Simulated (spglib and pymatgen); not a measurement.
Space group Ama2 (No. 40); a = 7.8153 Å, b = 19.2687 Å, c = 5.7256 Å, α = 90.00°, β = 90.00°, γ = 90.00°

```
atom  site  symmetry       x       y       z
----  ----  --------  ------  ------  ------
K       4b       m..  0.2500  0.1841  0.2633
Ta      4b       m..  0.2500  0.3917  0.0001
Cu      4b       m..  0.2500  0.3933  0.4999
Cu      4a       ..2  0.0000  0.0000  0.5160
Se      4b       m..  0.7500  0.0030  0.2536
Se      4b       m..  0.7500  0.2101  0.2520
Se      8c         1  0.0047  0.1072  0.7473
```

**Question.** Expand the sites to the full conventional cell.

**Answer.** 32 atoms, in fractional coordinates:

| atom | x | y | z |
|---|---|---|---|
| K | 0.2500 | 0.1841 | 0.2633 |
| K | 0.2500 | 0.6841 | 0.7633 |
| K | 0.7500 | 0.3159 | 0.7633 |
| K | 0.7500 | 0.8159 | 0.2633 |
| Ta | 0.2500 | 0.3917 | 0.0001 |
| Ta | 0.2500 | 0.8917 | 0.5001 |
| Ta | 0.7500 | 0.1083 | 0.5001 |
| Ta | 0.7500 | 0.6083 | 0.0001 |
| Cu | 0.2500 | 0.3933 | 0.4999 |
| Cu | 0.2500 | 0.8933 | 0.9999 |
| Cu | 0.7500 | 0.1067 | 0.9999 |
| Cu | 0.7500 | 0.6067 | 0.4999 |
| Cu | 0.0000 | 0.0000 | 0.5160 |
| Cu | 0.0000 | 0.5000 | 0.0160 |
| Cu | 0.5000 | 0.0000 | 0.5160 |
| Cu | 0.5000 | 0.5000 | 0.0160 |
| Se | 0.2500 | 0.4970 | 0.7536 |
| Se | 0.2500 | 0.9970 | 0.2536 |
| Se | 0.7500 | 0.0030 | 0.2536 |
| Se | 0.7500 | 0.5030 | 0.7536 |
| Se | 0.2500 | 0.2899 | 0.7520 |
| Se | 0.2500 | 0.7899 | 0.2520 |
| Se | 0.7500 | 0.2101 | 0.2520 |
| Se | 0.7500 | 0.7101 | 0.7520 |
| Se | 0.0047 | 0.1072 | 0.7473 |
| Se | 0.0047 | 0.6072 | 0.2473 |
| Se | 0.4953 | 0.1072 | 0.7473 |
| Se | 0.4953 | 0.6072 | 0.2473 |
| Se | 0.5047 | 0.3928 | 0.2473 |
| Se | 0.5047 | 0.8928 | 0.7473 |
| Se | 0.9953 | 0.3928 | 0.2473 |
| Se | 0.9953 | 0.8928 | 0.7473 |

Coordinates from mp-6013 of the Materials Project (computed, not measured). Worked out with spglib and pymatgen to 0.01 Å.
